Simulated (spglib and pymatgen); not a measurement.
Space group I4₁/amd, origin choice 1 (No. 141); a = b = 4.3096 Å, c = 9.9560 Å, α = β = γ = 90.00°

```tsv
atom	site	symmetry	x	y	z
Li	4b	-4m2	0.0000	0.0000	0.5000
Lu	4a	-4m2	0.0000	0.0000	0.0000
O	8e	2mm.	0.0000	0.0000	0.2239
```

In the conventional cell, repeated periodically, the Li atom at (0.0000, 0.0000, 0.5000) of the first cell is replaced by Sc; no atom relaxes.

### Question
What space group results, and how do the sites split?

### Answer
Tetragonal, point group -42m (order 8, from 16), Pearson symbol tP16. Geometry alone; nothing is said of energy. Sites in one of the equivalent settings:

Space group P-4m2 (No. 115); a = b = 4.3096 Å, c = 9.9560 Å, α = β = γ = 90.00°

```json
[
 {"atom": "Li", "site": "2g", "symmetry": "2mm.", "x": "0.5000", "y": "0.0000", "z": "0.2500"},
 {"atom": "Li", "site": "1b", "symmetry": "-4m2", "x": "0.5000", "y": "0.5000", "z": "0.0000"},
 {"atom": "Lu", "site": "1a", "symmetry": "-4m2", "x": "0.0000", "y": "0.0000", "z": "0.0000"},
 {"atom": "Lu", "site": "2g", "symmetry": "2mm.", "x": "0.0000", "y": "0.5000", "z": "0.2500"},
 {"atom": "O", "site": "2f", "symmetry": "2mm.", "x": "0.5000", "y": "0.5000", "z": "0.2761"},
 {"atom": "O", "site": "2g", "symmetry": "2mm.", "x": "0.0000", "y": "0.5000", "z": "0.0261"},
 {"atom": "O", "site": "2g", "symmetry": "2mm.", "x": "0.0000", "y": "0.5000", "z": "0.4739"},
 {"atom": "O", "site": "2e", "symmetry": "2mm.", "x": "0.0000", "y": "0.0000", "z": "0.2239"},
 {"atom": "Sc", "site": "1d", "symmetry": "-4m2", "x": "0.0000", "y": "0.0000", "z": "0.5000"},
 {"atom": "Lu", "site": "1c", "symmetry": "-4m2", "x": "0.5000", "y": "0.5000", "z": "0.5000"}
]
```

The structure is the DFT-relaxed one (GGA, GGA+U or r2SCAN) of Materials Project entry mp-754605. Analysis: spglib and pymatgen, 0.01 Å.
